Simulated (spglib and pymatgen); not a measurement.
# YbAsPt in P6₃/mmc

Space group P6₃/mmc (No. 194); a = 4.3093 Å, b = 4.3093 Å, c = 15.5688 Å, α = 90.00°, β = 90.00°, γ = 120.00°

| atom | site | symmetry | x | y | z |
|---|---|---|---|---|---|
| Yb | 2a | -3m. | 0.0000 | 0.0000 | 0.0000 |
| Yb | 2b | -6m2 | 0.0000 | 0.0000 | 0.2500 |
| As | 4f | 3m. | 0.3333 | 0.6667 | 0.1292 |
| Pt | 4f | 3m. | 0.6667 | 0.3333 | 0.1218 |

The cell is strained by +2 % along [010]; perpendicular directions and fractional coordinates are kept.

What space group results, and how do the sites split?

Orthorhombic, point group mmm (order 8, from 24), Pearson symbol oS24. (No energy is implied.) Sites in one of the equivalent settings:

Space group Cmcm (No. 63); a = 4.395 Å, b = 7.464 Å, c = 15.569 Å, α = β = γ = 90.00°

```
atom  site  symmetry       x       y       z
----  ----  --------  ------  ------  ------
Yb      4a     2/m..  0.0000  0.0000  0.0000
Yb      4c       m2m  0.0000  0.0000  0.2500
As      8f       m..  0.0000  0.6667  0.1292
Pt      8f       m..  0.0000  0.3333  0.1218
```

Coordinates from mp-1101973 of the Materials Project (computed, not measured). (spglib and pymatgen; tolerance 0.01 Å.)
